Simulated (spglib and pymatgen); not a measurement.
Film: PbBrF, P4/nmm, origin choice 1 (No. 129), a = b = 4.1851 Å, c = 7.6623 Å, α = β = γ = 90.00°.

Substrate: Si, Fd-3m, origin choice 1 (No. 227), a = b = c = 5.4437 Å, α = β = γ = 90.00°; face (001).

How well do low-index faces of PbBrF match Si (001)? Give a small common cell within about 3 % in length and 1 % in angle.

One answer among several that fit: lattice matching after Zur and McGill, cells up to 250 Å², about 3 % in length and 1 % in angle, strain as put on the film; geometry alone, chemistry at the interface ignored.

```json
[
 {"film face": "(001)", "film meshes": "4", "substrate meshes": "5", "area (Å²)": "74.1", "side 1 (Å)": "8.61", "side 2 (Å)": "8.61", "angle (°)": "90.0", "strain 1 (%)": "+2.8", "strain 2 (%)": "+2.8"},
 {"film face": "(100)", "film meshes": "none", "substrate meshes": "–", "area (Å²)": "–", "side 1 (Å)": "–", "side 2 (Å)": "–", "angle (°)": "–", "strain 1 (%)": "–", "strain 2 (%)": "–"},
 {"film face": "(110)", "film meshes": "2", "substrate meshes": "6", "area (Å²)": "88.9", "side 1 (Å)": "7.70", "side 2 (Å)": "11.55", "angle (°)": "90.0", "strain 1 (%)": "+0.5", "strain 2 (%)": "-2.4"},
 {"film face": "(101)", "film meshes": "2", "substrate meshes": "5", "area (Å²)": "74.1", "side 1 (Å)": "8.61", "side 2 (Å)": "8.61", "angle (°)": "90.0", "strain 1 (%)": "+2.8", "strain 2 (%)": "-1.4"}
]
```

Si: Structure: Materials Project mp-149, relaxed with DFT.

Coordinates from mp-23008 of the Materials Project (computed, not measured). (spglib and pymatgen; tolerance 0.01 Å.)
